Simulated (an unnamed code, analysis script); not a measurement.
## YCo4B: magnetic anisotropy by several levels: cost of one run

unnamed code; unnamed-code DFT on spinors with self-consistent spin-orbit coupling, moments typed along an axis; PBEsol, PAW set soft_1; PAW set soft_1. The cell holds 12 atoms.

File input.yaml:

```yaml
crystal:
  lattice:
    - [5.02, 0.0, 0.0]
    - [-2.51, 4.347447527, 0.0]
    - [0.0, 0.0, 6.893]
  atoms:
    - { symbol: "Y", position: [0.0, 0.0, 0.5] }
    - { symbol: "Y", position: [0.0, 0.0, 0.0] }
    - { symbol: Co, position: [0.3333333333, 0.6666666667, 0.0], spin: 1.62, spin_axis: [0.0, 0.0, 1.0] }
    - { symbol: Co, position: [0.6666666667, 0.3333333333, 0.0], spin: 1.62, spin_axis: [0.0, 0.0, 1.0] }
    - { symbol: Co, position: [0.5, 0.0, 0.283], spin: 0.82, spin_axis: [0.0, 0.0, 1.0] }
    - { symbol: Co, position: [0.5, 0.5, 0.283], spin: 0.82, spin_axis: [0.0, 0.0, 1.0] }
    - { symbol: Co, position: [0.0, 0.5, 0.283], spin: 0.82, spin_axis: [0.0, 0.0, 1.0] }
    - { symbol: Co, position: [0.0, 0.5, 0.717], spin: 0.82, spin_axis: [0.0, 0.0, 1.0] }
    - { symbol: Co, position: [0.5, 0.5, 0.717], spin: 0.82, spin_axis: [0.0, 0.0, 1.0] }
    - { symbol: Co, position: [0.5, 0.0, 0.717], spin: 0.82, spin_axis: [0.0, 0.0, 1.0] }
    - { symbol: B, position: [0.3333333333, 0.6666666667, 0.5] }
    - { symbol: B, position: [0.6666666667, 0.3333333333, 0.5] }
kpoints:
  mp_grid: { grid: [7, 7, 4] }
hamiltonian:
  xc: pbesol
  pseudopotentials: { kind: paw_fr, paw: { folder: soft_1 }, xc_functional: pbe }
scf:
  occupations: { method: fermi_dirac, width: 0.05 }
  max_iter: 120
  convergence: { dr2_threshold: 1.0e-08 }
  lower_state_search: "off"
basis:
  ecutwfc: 420.0
magnetization:
  noncollinear: true
  spin_orbit: true
output:
  hubbard: { sites: [{ species: Co, l: d }, { species: "Y", l: d }] }
  write_density: true
  write_potential: true
  elf: true
  volumetric_format: npy
```

Launch:

```
$ dft run input.yaml --threads 2 --pin off --max-ram 5632MiB --backend cpu --events-out ev --progress --plain --runs-dir out
```

For reference, a run of the same kind (12 atoms, 48 k-points, 198 bands, 2,957 plane waves and two-component spinors; 27 SCF cycles) took 19 min and 2.9 GiB on the same hardware.

**Question.** How long does this run take on 2 threads of Arm Neoverse V1, shared host, and how much memory does it need?

A cutoff of 420 eV is a sphere of radius 10.5 Å⁻¹, so a cell of 150 Å³ holds about V·G³/6π² = 2,940 plane waves. Symmetry cuts the 7×7×4 mesh from 196 to 24 points. The run has 24 k-points, 198 bands, 2,957 plane waves and two-component spinors. Taking the work of a cycle as k-points × spins × bands × plane waves, that is 0.5 times the reference, or 9.3 min at the reference's 27 cycles. The run needed 26 SCF cycles, which makes it about 9 min. One copy of the wavefunctions takes 0.42 GiB at 16 bytes a coefficient, against 0.84 GiB in the reference; grids, projectors and work arrays come on top. Measured: about 9.5 min, with a peak of 2.1 GiB. The estimate holds within 25 %.

[Logs and program files are shortened in this print: banners, set-up blocks, solver, clock and traceback lines can be left out without a mark of their own.]

[Logs are printed without paths, hosts, clocks, repeated set-up lines and the standing remarks that a program may print on its own settings, such as how far it seeks lower states.]

[Hosts, paths, dates, database ids (printed as entryN), source tags and the programs' standing remarks are cut or masked in the printed files.]
